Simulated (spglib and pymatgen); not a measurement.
VFe2BO5 structure problem

```cif
data_B4Fe8O20V4
_chemical_formula_sum 'V4 Fe8 B4 O20'
_space_group_name_H-M_alt 'Pbam'
_space_group_IT_number 55
_space_group_name_Hall '-P 2 2ab'
_cell_length_a 9.64904
_cell_length_b 12.50327
_cell_length_c 3.10744
_cell_angle_alpha 90.000
_cell_angle_beta 90.000
_cell_angle_gamma 90.000
loop_
_atom_site_label
_atom_site_type_symbol
_atom_site_symmetry_multiplicity
_atom_site_Wyckoff_symbol
_atom_site_fract_x
_atom_site_fract_y
_atom_site_fract_z
_atom_site_occupancy
V1 V 4 g 0.24480 0.38700 0.00000 1
Fe1 Fe 2 d 0.00000 0.50000 0.50000 1
Fe2 Fe 4 h 0.00130 0.22440 0.50000 1
Fe3 Fe 2 a 0.00000 0.00000 0.00000 1
B1 B 4 g 0.26950 0.13850 0.00000 1
O1 O 4 h 0.11300 0.36010 0.50000 1
O2 O 4 g 0.12550 0.13900 0.00000 1
O3 O 4 h 0.38350 0.41700 0.50000 1
O4 O 4 g 0.34170 0.23510 0.00000 1
O5 O 4 g 0.34360 0.04300 0.00000 1
```

Q: List the strongest reflections for Ag Kα radiation (λ = 0.560885 Å).

A: Simulated powder pattern, Ag Kα, λ = 0.560885 Å (kinematic, ideal powder, no thermal factors, no anomalous dispersion; the 30 strongest lines at most, above 1 %, up to 2θ = 30°):

```json
[
 {"2θ (°)": "6.13", "d (Å)": "5.247", "I/Imax (%)": "38", "hkl": "(120)"},
 {"2θ (°)": "6.66", "d (Å)": "4.825", "I/Imax (%)": "23", "hkl": "(200)"},
 {"2θ (°)": "8.41", "d (Å)": "3.826", "I/Imax (%)": "9.7", "hkl": "(130)"},
 {"2θ (°)": "11.18", "d (Å)": "2.878", "I/Imax (%)": "21", "hkl": "(111)"},
 {"2θ (°)": "11.57", "d (Å)": "2.783", "I/Imax (%)": "14", "hkl": "(021)"},
 {"2θ (°)": "12.27", "d (Å)": "2.623", "I/Imax (%)": "100", "hkl": "(240)"},
 {"2θ (°)": "12.33", "d (Å)": "2.612", "I/Imax (%)": "81", "hkl": "(201)"},
 {"2θ (°)": "13.35", "d (Å)": "2.412", "I/Imax (%)": "48", "hkl": "(131)+(400)"},
 {"2θ (°)": "13.36", "d (Å)": "2.410", "I/Imax (%)": "18", "hkl": "(221)"},
 {"2θ (°)": "14.51", "d (Å)": "2.220", "I/Imax (%)": "12", "hkl": "(250)"},
 {"2θ (°)": "14.62", "d (Å)": "2.204", "I/Imax (%)": "14", "hkl": "(041)"},
 {"2θ (°)": "14.65", "d (Å)": "2.200", "I/Imax (%)": "25", "hkl": "(311)"},
 {"2θ (°)": "15.32", "d (Å)": "2.104", "I/Imax (%)": "30", "hkl": "(321)"},
 {"2θ (°)": "15.83", "d (Å)": "2.037", "I/Imax (%)": "7.4", "hkl": "(160)"},
 {"2θ (°)": "16.33", "d (Å)": "1.974", "I/Imax (%)": "6.4", "hkl": "(350)"},
 {"2θ (°)": "16.37", "d (Å)": "1.970", "I/Imax (%)": "44", "hkl": "(331)"},
 {"2θ (°)": "16.89", "d (Å)": "1.910", "I/Imax (%)": "11", "hkl": "(440)+(151)"},
 {"2θ (°)": "17.70", "d (Å)": "1.823", "I/Imax (%)": "16", "hkl": "(421)"},
 {"2θ (°)": "19.83", "d (Å)": "1.629", "I/Imax (%)": "7.3", "hkl": "(261)"},
 {"2θ (°)": "19.85", "d (Å)": "1.627", "I/Imax (%)": "32", "hkl": "(441)"},
 {"2θ (°)": "20.37", "d (Å)": "1.586", "I/Imax (%)": "11", "hkl": "(521)"},
 {"2θ (°)": "20.67", "d (Å)": "1.563", "I/Imax (%)": "9.2", "hkl": "(080)"},
 {"2θ (°)": "20.80", "d (Å)": "1.554", "I/Imax (%)": "28", "hkl": "(002)"},
 {"2θ (°)": "21.14", "d (Å)": "1.529", "I/Imax (%)": "39", "hkl": "(171)"},
 {"2θ (°)": "21.19", "d (Å)": "1.526", "I/Imax (%)": "23", "hkl": "(531)"},
 {"2θ (°)": "22.62", "d (Å)": "1.430", "I/Imax (%)": "24", "hkl": "(640)"},
 {"2θ (°)": "23.19", "d (Å)": "1.395", "I/Imax (%)": "8.6", "hkl": "(371)"},
 {"2θ (°)": "24.22", "d (Å)": "1.337", "I/Imax (%)": "25", "hkl": "(242)"},
 {"2θ (°)": "24.80", "d (Å)": "1.306", "I/Imax (%)": "7.1", "hkl": "(402)"},
 {"2θ (°)": "26.89", "d (Å)": "1.206", "I/Imax (%)": "13", "hkl": "(800)+(731)"}
]
```

Structure: Materials Project mp-1207977, relaxed with DFT. Analysis: spglib and pymatgen, 0.01 Å.
